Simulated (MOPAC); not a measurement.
A run for MOPAC: PM3 on C5H8 (SMILES C=CCC=C).

```
PM3 1SCF PRECISE CHARGE=0 THREADS=1
C5H8

C      2.03259678 1    -0.92289981 1     0.36467089 1
C      1.27761017 1    -0.11656742 1    -0.36840669 1
C     -0.18491086 1    -0.32392319 1    -0.64546554 1
C     -1.02461259 1     0.83499093 1    -0.18661766 1
C     -2.02029512 1     0.75229939 1     0.68479352 1
H      3.08304964 1    -0.72159013 1     0.53089718 1
H      1.62601017 1    -1.81606632 1     0.82572769 1
H      1.72187455 1     0.77268473 1    -0.80864623 1
H     -0.32097994 1    -0.44628521 1    -1.72820736 1
H     -0.52882313 1    -1.24632275 1    -0.17265277 1
H     -0.76969568 1     1.80255249 1    -0.61181554 1
H     -2.30100866 1    -0.19260365 1     1.13644614 1
H     -2.59081531 1     1.62373096 1     0.97927638 1
```

Program output:

```
*******************************************************************************
 **                                                                           **
 **                              MOPAC v23.2.5                                **
 **                                                                           **
 *******************************************************************************
 ** MOPAC's Digital Object Identifier: https://doi.org/10.5281/zenodo.6511958 **
 **                                                                           **
 ** Please cite the open-source release paper for use of this MOPAC version:  **
 ** J. E. Moussa and J. J. P. Stewart (2026)                                  **
 ** MOPAC: An open-source semiempirical molecular orbital program             **
 ** J. Open Source Softw., 11(119), 8025, https://doi.org/10.21105/joss.08025 **
 *******************************************************************************

                              PM3 CALCULATION RESULTS

 *******************************************************************************
 *  PM3        - The PM3 Hamiltonian to be used
 *
 *
 *
 *                 CHARGE ON SYSTEM = 0
 *
 *
 *
 *  PRECISE    - TIGHTER CRITERIA TO BE USED
 *  1SCF       - DO 1 SCF AND THEN STOP
 *  THREADS=1  - MULTI-THREADING NOT USED
 *  T=         - A TIME OF 172800.0 SECONDS REQUESTED
 *  DUMP=N     - RESTART FILE WRITTEN EVERY 7200.0 SECONDS REQUESTED
 *******************************************************************************
PM3 1SCF PRECISE CHARGE=0 THREADS=1
 C5H8

   ATOM   CHEMICAL          X               Y               Z
  NUMBER   SYMBOL      (ANGSTROMS)     (ANGSTROMS)     (ANGSTROMS)

     1       C          2.03259678  *  -0.92289981  *   0.36467089  *
     2       C          1.27761017  *  -0.11656742  *  -0.36840669  *
     3       C         -0.18491086  *  -0.32392319  *  -0.64546554  *
     4       C         -1.02461259  *   0.83499093  *  -0.18661766  *
     5       C         -2.02029512  *   0.75229939  *   0.68479352  *
     6       H          3.08304964  *  -0.72159013  *   0.53089718  *
     7       H          1.62601017  *  -1.81606632  *   0.82572769  *
     8       H          1.72187455  *   0.77268473  *  -0.80864623  *
     9       H         -0.32097994  *  -0.44628521  *  -1.72820736  *
    10       H         -0.52882313  *  -1.24632275  *  -0.17265277  *
    11       H         -0.76969568  *   1.80255249  *  -0.61181554  *
    12       H         -2.30100866  *  -0.19260365  *   1.13644614  *
    13       H         -2.59081531  *   1.62373096  *   0.97927638  *



          CARTESIAN COORDINATES

    NO.       ATOM           X           Y           Z

     1         C          2.0326     -0.9229      0.3647
     2         C          1.2776     -0.1166     -0.3684
     3         C         -0.1849     -0.3239     -0.6455
     4         C         -1.0246      0.8350     -0.1866
     5         C         -2.0203      0.7523      0.6848
     6         H          3.0830     -0.7216      0.5309
     7         H          1.6260     -1.8161      0.8257
     8         H          1.7219      0.7727     -0.8086
     9         H         -0.3210     -0.4463     -1.7282
    10         H         -0.5288     -1.2463     -0.1727
    11         H         -0.7697      1.8026     -0.6118
    12         H         -2.3010     -0.1926      1.1364
    13         H         -2.5908      1.6237      0.9793

  H: (PM3): J. J. P. STEWART, J. COMP. CHEM. 10, 209 (1989).
  C: (PM3): J. J. P. STEWART, J. COMP. CHEM. 10, 209 (1989).

           Empirical Formula: C5 H8  =    13 atoms



      MOLECULAR POINT GROUP   :   Cs


      RHF CALCULATION, NO. OF DOUBLY OCCUPIED LEVELS = 14


 -------------------------------------------------------------------------------
 PM3 1SCF PRECISE CHARGE=0 THREADS=1
 C5H8



     1SCF WAS SPECIFIED, SO BFGS WAS NOT USED
     SCF FIELD WAS ACHIEVED


                              PM3 CALCULATION
                                                       MOPAC v23.2.5 Linux




          FINAL HEAT OF FORMATION =         27.47033 KCAL/MOL =     114.93586 KJ/MOL


          COSMO AREA              =        127.40 SQUARE ANGSTROMS
          COSMO VOLUME            =        112.69 CUBIC ANGSTROMS

          IONIZATION POTENTIAL    =         10.180297 EV
          HOMO LUMO ENERGIES (EV) =        -10.180  1.012
          NO. OF FILLED LEVELS    =         14
          MOLECULAR WEIGHT        =         68.1182         POINT GROUP:  Cs

          MOLECULAR DIMENSIONS (Angstroms)

            Atom       Atom       Distance
            H    13    H     6     6.15584
            H    11    H    12     2.96239
            H    13    H     9     2.64026


          SCF CALCULATIONS        =          1





   ATOM   CHEMICAL          X               Y               Z
  NUMBER   SYMBOL      (ANGSTROMS)     (ANGSTROMS)     (ANGSTROMS)

     1       C          2.03259678  *  -0.92289981  *   0.36467089  *
     2       C          1.27761017  *  -0.11656742  *  -0.36840669  *
     3       C         -0.18491086  *  -0.32392319  *  -0.64546554  *
     4       C         -1.02461259  *   0.83499093  *  -0.18661766  *
     5       C         -2.02029512  *   0.75229939  *   0.68479352  *
     6       H          3.08304964  *  -0.72159013  *   0.53089718  *
     7       H          1.62601017  *  -1.81606632  *   0.82572769  *
     8       H          1.72187455  *   0.77268473  *  -0.80864623  *
     9       H         -0.32097994  *  -0.44628521  *  -1.72820736  *
    10       H         -0.52882313  *  -1.24632275  *  -0.17265277  *
    11       H         -0.76969568  *   1.80255249  *  -0.61181554  *
    12       H         -2.30100866  *  -0.19260365  *   1.13644614  *
    13       H         -2.59081531  *   1.62373096  *   0.97927638  *

                             CARTESIAN COORDINATES

   1    C        2.032596780    -0.922899810     0.364670890
   2    C        1.277610170    -0.116567420    -0.368406690
   3    C       -0.184910860    -0.323923190    -0.645465540
   4    C       -1.024612590     0.834990930    -0.186617660
   5    C       -2.020295120     0.752299390     0.684793520
   6    H        3.083049640    -0.721590130     0.530897180
   7    H        1.626010170    -1.816066320     0.825727690
   8    H        1.721874550     0.772684730    -0.808646230
   9    H       -0.320979940    -0.446285210    -1.728207360
  10    H       -0.528823130    -1.246322750    -0.172652770
  11    H       -0.769695680     1.802552490    -0.611815540
  12    H       -2.301008660    -0.192603650     1.136446140
  13    H       -2.590815310     1.623730960     0.979276380


           Empirical Formula: C5 H8  =    13 atoms



      MOLECULAR POINT GROUP   :   Cs


                  EIGENVALUES
 -37.28818 -31.76015 -25.97164 -19.80323 -19.79476 -16.38376 -16.33552 -15.14277
 -14.53923 -13.32180 -12.23155 -12.07460 -10.34793 -10.18030   1.01163   1.26268
   3.26841   3.65802   3.74012   4.01419   4.07933   4.13355   4.41975   4.45019
   5.47635   5.63264   5.67095   5.92601


              NET ATOMIC CHARGES AND DIPOLE CONTRIBUTIONS

  ATOM NO.   TYPE          CHARGE      No. of ELECS.   s-Pop       p-Pop
    1          C          -0.160852        4.1609     1.18222     2.97863
    2          C          -0.137820        4.1378     1.19541     2.94241
    3          C          -0.027240        4.0272     1.13650     2.89074
    4          C          -0.137818        4.1378     1.19541     2.94241
    5          C          -0.160854        4.1609     1.18222     2.97863
    6          H           0.082508        0.9175     0.91749
    7          H           0.081745        0.9183     0.91826
    8          H           0.091707        0.9083     0.90829
    9          H           0.059415        0.9406     0.94059
   10          H           0.053248        0.9468     0.94675
   11          H           0.091708        0.9083     0.90829
   12          H           0.081746        0.9183     0.91825
   13          H           0.082508        0.9175     0.91749
 DIPOLE           X         Y         Z       TOTAL
 POINT-CHG.    -0.030    -0.044    -0.153     0.162
 HYBRID         0.018     0.043    -0.007     0.047
 SUM           -0.013    -0.001    -0.160     0.160


          ATOMIC ORBITAL ELECTRON POPULATIONS

     Atom    s        px        py        pz
    1  C   1.18222   0.99182   0.99469   0.99212
    2  C   1.19541   0.95713   0.99383   0.99145
    3  C   1.13650   0.92311   0.96537   1.00226
    4  C   1.19541   0.97252   0.98360   0.98629
    5  C   1.18222   0.98460   1.00929   0.98474
    6  H   0.91749
    7  H   0.91826
    8  H   0.90829
    9  H   0.94059
   10  H   0.94675
   11  H   0.90829
   12  H   0.91825
   13  H   0.91749

 **********************
 *                    *
 * JOB ENDED NORMALLY *
 *                    *
 **********************




 == MOPAC DONE ==
```

The run finished.

Cost: roughly 0.03 core-seconds.
